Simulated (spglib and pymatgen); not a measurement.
Simulated powder pattern, Fe Kα, λ = 1.93735 Å (kinematic, ideal powder, no thermal factors, no anomalous dispersion; the 14 strongest lines at most, above 1 %, up to 2θ = 90°):

| 2θ (°) | I/Imax (%) |
|---|---|
| 35.33 | 30 |
| 37.42 | 50 |
| 37.57 | 48 |
| 37.63 | 100 |
| 37.98 | 20 |
| 48.92 | 27 |
| 48.95 | 12 |
| 49.25 | 17 |
| 49.62 | 15 |
| 58.67 | 19 |
| 59.20 | 39 |
| 64.66 | 17 |
| 65.08 | 12 |
| 71.79 | 14 |

Task: Pick the candidate that matches the pattern.
A. BeTe, F-43m (No. 216), a = b = c = 5.6629 Å, α = β = γ = 90.00°
B. TiB2, P6/mmm (No. 191), a = b = 3.0259 Å, c = 3.2288 Å, α = β = 90.00°, γ = 120.00°
C. TiTe2, P-3m1 (No. 164), a = b = 3.8242 Å, c = 6.7183 Å, α = β = 90.00°, γ = 120.00°
D. Ti5Te8, C2/m (No. 12), a = 12.7693 Å, b = 7.9085 Å, c = 9.2509 Å, α = γ = 90.00°, β = 132.91°

Result: D, Ti5Te8, C2/m (No. 12), a = 12.7693 Å, b = 7.9085 Å, c = 9.2509 Å, α = γ = 90.00°, β = 132.91°

Other candidates: TiB2, DFT-relaxed, Materials Project mp-1145; BeTe, DFT-relaxed, Materials Project mp-252; TiTe2, DFT-relaxed, Materials Project mp-1907.

The structure is the DFT-relaxed one (GGA, GGA+U or r2SCAN) of Materials Project entry mp-1208221. Analysis: spglib and pymatgen, 0.01 Å.
